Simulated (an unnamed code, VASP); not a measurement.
# TlBiO3: VASP beside the unnamed code, part 3 of 3

One calculation is typed for both programs; each brings its own data sets. How far apart do they land? The cell is generated by rule, not measured, and may not be a known phase. The cell is taken from a series of runs on this material, whose earlier steps may have relaxed, scaled, displaced or heated it; both programs get it as it stands.

VASP 6.6.1 and the unnamed code.

So far: The starting structure; VASP: relaxation of cell and atoms, PBEsol, pair 1; the unnamed code: relaxation of cell and atoms, PBEsol, pair 1; Side by side; VASP: relaxation of cell and atoms, PBEsol, pair 2; the unnamed code: relaxation of cell and atoms, PBEsol, pair 2.

## 8. VASP: relaxation of cell and atoms, PBEsol, pair 3

Level of this step: PBEsol; plane waves and PAW (Tl_d, Bi_d, O); invented cell (VASP).

The relaxed volume is the usual yardstick between codes: in a stiff, nearly cubic crystal its relative difference is about their pressure difference at one cell divided by the bulk modulus.

The input, INCAR:

```
SYSTEM = TlBiO3
PREC = Accurate
ENCUT = 600
EDIFF = 1E-07
NELM = 120
ISMEAR = 1
SIGMA = 0.2
LREAL = .FALSE.
ALGO = Normal
GGA = PS
NBANDS = 57
LORBIT = 11
LWAVE = .FALSE.
LCHARG = .FALSE.
ISIF = 3
IBRION = 2
NSW = 80
EDIFFG = -0.005
LASPH = .TRUE.
GGA_COMPAT = .FALSE.
NELMIN = 4
KPAR = 2
```

The input, POSCAR:

```
TlBiO3
1.0
    5.9628990000      0.0000000000      0.0000000000
    0.0000000000      5.9628990000      0.0000000000
    0.0000000000      0.0000000000      4.2821110000
Tl Bi O
2 2 6
Direct
    0.5000000839      0.0000000000      0.0000000000
    0.0000000000      0.5000000839      0.0000000000
    0.0000000000      0.0000000000      0.5000001168
    0.5000000839      0.5000000839      0.5000001168
    0.2879636231      0.7879637069      0.5000001168
    0.7120363769      0.2120364608      0.5000001168
    0.2120364608      0.2879636231      0.5000001168
    0.7879637069      0.7120363769      0.5000001168
    0.0000000000      0.0000000000      0.0000000000
    0.5000000839      0.5000000839      0.0000000000
```

The input, KPOINTS:

```
Automatic mesh
0
Gamma
6 6 8
0 0 0
```

Potentials, in the order of the species: Tl_d, Bi_d and O (PBE family, release 64).

Launch:

```
mpirun -np 2 vasp_std
```

Numbers of over 12 decimals in the logs are rounded to 6 here.

Log:

```text
[... set-up lines as in an earlier step ...]
 entering main loop
       N       E                     dE             d eps       ncg     rms          rms(c)
DAV:   1     0.113790764605E+04    0.11379E+04   -0.50584E+04  5700   0.205E+03
DAV:   2     0.109868019682E+03   -0.10280E+04   -0.98442E+03  6036   0.548E+02
DAV:   3    -0.503392984067E+02   -0.16021E+03   -0.15431E+03  6465   0.205E+02
DAV:   4    -0.603384564448E+02   -0.99992E+01   -0.97779E+01  6807   0.506E+01
[...]
DAV:  15    -0.524717884580E+02    0.54411E-06   -0.10040E-06  7169   0.710E-03    0.119E-03
DAV:  16    -0.524717882104E+02    0.24767E-06   -0.97570E-08  3817   0.165E-03    0.490E-04
DAV:  17    -0.524717882327E+02   -0.22346E-07   -0.27726E-08  3589   0.914E-04
   1 F= -.52471788E+02 E0= -.52467748E+02  d E =-.524718E+02
[... from here on, the cycles between the ionic steps are left out ...]
   2 F= -.52471929E+02 E0= -.52467850E+02  d E =-.141180E-03
   3 F= -.52471966E+02 E0= -.52467898E+02  d E =-.177374E-03
   4 F= -.52471965E+02 E0= -.52467898E+02  d E =-.177200E-03
   5 F= -.52471986E+02 E0= -.52467911E+02  d E =-.205098E-04
   6 F= -.52472037E+02 E0= -.52467939E+02  d E =-.719933E-04
   7 F= -.52472096E+02 E0= -.52467953E+02  d E =-.130959E-03
   8 F= -.52472104E+02 E0= -.52467940E+02  d E =-.138429E-03
   9 F= -.52472115E+02 E0= -.52467951E+02  d E =-.111866E-04
  10 F= -.52472148E+02 E0= -.52467984E+02  d E =-.441113E-04
  11 F= -.52472211E+02 E0= -.52468047E+02  d E =-.107084E-03
  12 F= -.52472325E+02 E0= -.52468161E+02  d E =-.221474E-03
  13 F= -.52472507E+02 E0= -.52468346E+02  d E =-.402738E-03
[...]
reached required accuracy - stopping structural energy minimisation
```

From OUTCAR (step 8):

```text
  Total       -0.0441167     -0.0441167      0.0474896      0.0000000     -0.0000000      0.0000000
  in kB       -0.4634495     -0.4634495      0.4988815      0.0000000     -0.0000000      0.0000000
  external PRESSURE =      -0.1426725 kB  Pullay stress =       0.0000000 kB

 POSITION                                       TOTAL-FORCE (eV/Angst)
 -----------------------------------------------------------------------------------
      2.98263      0.00000      4.28601        -0.000000      0.000000      0.000000
      5.96526      2.98263      4.28601        -0.000000      0.000000      0.000000
      5.96526      5.96526      2.14300        -0.000000      0.000000      0.000000
      2.98263      2.98263      2.14300        -0.000000      0.000000      0.000000
      1.73134      4.71397      2.14300         0.002523      0.002523      0.000000
      4.23392      1.25129      2.14300        -0.002523     -0.002523      0.000000
      1.25129      1.73134      2.14300        -0.002523      0.002523      0.000000
      4.71397      4.23392      2.14300         0.002523     -0.002523      0.000000
      5.96526      0.00000      4.28601        -0.000000      0.000000      0.000000
      2.98263      2.98263      4.28601        -0.000000      0.000000      0.000000
 -----------------------------------------------------------------------------------
    total drift:                               -0.002027     -0.000400     -0.003438

  FREE ENERGIE OF THE ION-ELECTRON SYSTEM (eV)
  ---------------------------------------------------
  free  energy   TOTEN  =       -52.4725066003 eV

  energy  without entropy=      -52.4600250116  energy(sigma->0) =      -52.46834607

[... 1 part as in an earlier step ...]

[... 3 further parts left out ...]
[key lines of the parts left out:]
E-fermi :   5.2021
```

## 9. The unnamed code: relaxation of cell and atoms, PBEsol, pair 3

The same cell, functional, mesh and smearing now go to the unnamed code, which takes its cutoff from its data sets.

The cell is taken from a series of runs on this material, whose earlier steps may have relaxed, scaled, displaced or heated it; both programs get it as it stands.

The input, input.yaml:

```yaml
crystal:
  lattice:
    - [5.9628994735, 0.0, 0.0]
    - [0.0, 5.9628994735, 0.0]
    - [0.0, 0.0, 4.2821111437]
  atoms:
    - { symbol: Tl, position: [0.5, 0.0, 0.0] }
    - { symbol: Tl, position: [0.0, 0.5, 0.0] }
    - { symbol: Bi, position: [0.0, 0.0, 0.5] }
    - { symbol: Bi, position: [0.5, 0.5, 0.5] }
    - { symbol: O, position: [0.2879636398, 0.7879636398, 0.5] }
    - { symbol: O, position: [0.7120363602, 0.2120363602, 0.5] }
    - { symbol: O, position: [0.2120363602, 0.2879636398, 0.5] }
    - { symbol: O, position: [0.7879636398, 0.7120363602, 0.5] }
    - { symbol: O, position: [0.0, 0.0, 0.0] }
    - { symbol: O, position: [0.5, 0.5, 0.0] }
kpoints:
  mp_grid: { grid: [6, 6, 8] }
hamiltonian:
  xc: pbesol
  pseudopotentials: { kind: paw, paw: { folder: soft_1 }, xc_functional: pbe }
scf:
  occupations: { method: methfessel_paxton, width: 0.2 }
output:
  forces: true
  stress: true
  eigenvalues: true
relax:
  adjacent_minimum: "off"
  f_tol: 0.001
  max_steps: 60
  cell: { stress_tol: 0.01 }
```

Launch:

```
dft run input.yaml --threads 4 --pin off --max-ram 16384MiB --backend cpu --events-out ev --progress --plain --runs-dir out
```

Log:

```text
[...]
Crystal: 10 atoms, lattice volume = 152.255 Å³
Basis set: ecut = 420 eV, 2983 PW (Γ), exchange–correlation on 80×80×60 points (8 copies of the dense FFT grid, shifted against one another)
Bands: 56, of which v1, the nominal top of the filled ones, is band 46 counted from 1 (45 counted from 0)
Symmetry: 16 space group operations
[...]
k-points: 50 of 288
[...]
- { symbol: Tl, position: [0, 0.500000, 0.0] }
    - { symbol: Bi, position: [0, 0, 0.500000] }
    - { symbol: Bi, position: [0.500000, 0.500000, 0.500000] }
    - { symbol: O, position: [0.287952, 0.787952, 0.500000] }
    - { symbol: O, position: [0.712048, 0.212048, 0.500000] }
    - { symbol: O, position: [0.212048, 0.287952, 0.500000] }
    - { symbol: O, position: [0.787952, 0.712048, 0.500000] }
    - { symbol: O, position: [0, 0, 0.0] }
    - { symbol: O, position: [0.500000, 0.500000, 0.0] }
[key lines of the parts left out:]
SCF converged after 8 iterations
Free energy (F): -50441.365874 eV
Fermi energy:    9.209663 eV
P = ⅓ Tr σ = -0.0041 GPa (-0.041 kbar)
```

It took 22 s on 4 threads of Arm Neoverse V1, shared host; peak memory 0.71 GiB.

## 10. Comparison

Both answers:

```csv
quantity,unnamed code,VASP,difference
volume (Å³),152.28,152.51,-0.15 %
"edge a after relaxation, in the typed setting (Å)",5.963,5.965,-0.04 %
"edge c after relaxation, in the typed setting (Å)",4.282,4.286,-0.08 %
```

## 11. Results

```
difference in volume (relaxation of cell and atoms, PBEsol, pair 1) : -0.19 %
difference in volume (relaxation of cell and atoms, PBEsol, pair 2) : 0.19 %
difference in volume (relaxation of cell and atoms, PBEsol, pair 3) : -0.15 %
```

In words: The difference in volume is -0.19 % (relaxation of cell and atoms, PBEsol, pair 1), within the 1.2 % picked in this series as the mark of a large difference, as far as the stopping tolerances let one tell. Such differences can come from data sets, numerical settings and the points named under the comparisons, not from the functional's error against experiment.

[Lines on the potential files, build, host, timing and source positions are cut from VASP's logs without a mark.]

[Logs are printed without paths, hosts, clocks, repeated set-up lines and the standing remarks that a program may print on its own settings, such as how far it seeks lower states.]

[Hosts, paths, dates, database ids (printed as entryN), source tags and the programs' standing remarks are cut or masked in the printed files.]

[VASP runs that did not converge can be left out without a line of their own.]
